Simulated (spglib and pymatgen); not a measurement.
Ho₂TeO₂: tetragonal, a = 3.8938 Å, b = 3.8938 Å, c = 12.3762 Å, α = 90.00°, β = 90.00°, γ = 90.00°.

### Question
Give the spacings of the planes (2 -1 0) and (2 0 -1) and the angle between them.

### Answer
d(2 -1 0) = 1.741 Å, d(2 0 -1) = 1.923 Å, angle between normals 27.9°; both lie in the zone [122].

### Question
Compute d for (-1 0 1) and (-1 0 3) and their interplanar angle.

### Answer
d(-1 0 1) = 3.714 Å, d(-1 0 3) = 2.832 Å, angle between normals 25.9°; both lie in the zone [010].

### Question
Compute d for (3 -1 3) and (021) and their interplanar angle.

### Answer
d(3 -1 3) = 1.180 Å, d(021) = 1.923 Å, angle between normals 104.8°; both lie in the zone [-7 -3 6].

Structure: Materials Project mp-1178173, relaxed with DFT. (spglib and pymatgen; tolerance 0.01 Å.)
